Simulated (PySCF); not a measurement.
Potential energy curve for SiF, doublet.

Computed with: UKS-CAM-B3LYP = unrestricted CAM-B3LYP/cc-pVDZ (PySCF); UCCSD(T) = CCSD(T) on UHF/cc-pVDZ, 6 core orbitals frozen run with PySCF 2.14.0.

Energies relative to the lowest point of each curve near equilibrium, in kcal/mol:

| R / Å | UKS-CAM-B3LYP |
|---|---|
| 1.21 | 167.1 |
| 1.28 | 101.5 |
| 1.38 | 44.3 |
| 1.45 | 21.4 |
| 1.53 | 6.8 |
| 1.61 | 0.7 |
| 1.67 | 0.0 |
| 1.72 | 1.2 |
| 1.78 | 4.3 |
| 1.86 | 10.3 |
| 2.02 | 26.0 |
| 2.17 | 42.1 |

Q: What does UCCSD(T) give at the same points?

A: 1.21: 174.8; 1.28: 107.3; 1.38: 48.0; 1.45: 24.0; 1.53: 8.3; 1.61: 1.3; 1.67: 0.0; 1.72: 0.8; 1.78: 3.4; 1.86: 8.9; 2.02: 23.7; 2.17: 39.2 (kcal/mol).

The scan ran from 1.21 to 6.40 Å; beyond the distances shown one of the unrestricted levels run for this scan, shown here or not, changes its spin distribution in one step.
